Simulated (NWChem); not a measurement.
|  | SMILES | formula | geometry optimised at |
|---|---|---|---|
| A | FC1(F)C[C@H]1Cl | C3H3ClF2 | PBE-D3(BJ)/def2-SVP |
| B | [ZrH2]([OH])[OH] | ZrH4O2 | PBE0/def2-SVP |
| C | [O]=[Mo]([OH])([F])=[S] | MoHSO2F | PBE0/def2-SVP |
| D | [Se]=[Ge] | GeSe, singlet | PBE0-D3(BJ)/def2-TZVP |

Task: Rank by dipole moment, lowest first, as NWChem gives it at LDA (Slater exchange, VWN5)/def2-SVP; def2 core potentials past Kr. Flexible species stand in one conformer each, which need not be the lowest.

Result: D (1.36 D), A (1.92 D), C (2.85 D), B (3.61 D)
